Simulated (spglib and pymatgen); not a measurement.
## MgVF₆ in R-3

```cif
data_F18Mg3V3
_chemical_formula_sum 'Mg3 V3 F18'
_space_group_name_H-M_alt 'R-3 :H'
_space_group_IT_number 148
_space_group_name_Hall '-R 3'
_cell_length_a 5.05311
_cell_length_b 5.05311
_cell_length_c 13.31197
_cell_angle_alpha 90.000
_cell_angle_beta 90.000
_cell_angle_gamma 120.000
loop_
_atom_site_label
_atom_site_type_symbol
_atom_site_symmetry_multiplicity
_atom_site_Wyckoff_symbol
_atom_site_fract_x
_atom_site_fract_y
_atom_site_fract_z
_atom_site_occupancy
Mg1 Mg 3 b 0.00000 0.00000 0.50000 1
V1 V 3 a 0.00000 0.00000 0.00000 1
F1 F 18 f 0.39769 0.01314 0.25261 1
```

Q: Which tensor components does the point group allow?

A: 
```
Item                                                                                                                  Value
------------------------  -------------------------------------------------------------------------------------------------
Point group                                                                                                              -3
Centre of inversion                                                                                                     yes
Chiral (Sohncke) group                                                                                                   no
Spontaneous polarisation                                                                                          forbidden
Dielectric tensor                                                                     2 independent; non-zero ε11, ε22, ε33
Piezoelectric tensor                                                                                               all zero
Elastic tensor            7 independent; non-zero C11, C12, C13, C14, C15, C22, C23, C24, C25, C33, C44, C46, C55, C56, C66
```

(Cartesian frame: a along x, b in the xy plane; Voigt indices.)

Coordinates from mp-1446092 of the Materials Project (computed, not measured). By spglib and pymatgen, symprec 0.01 Å.
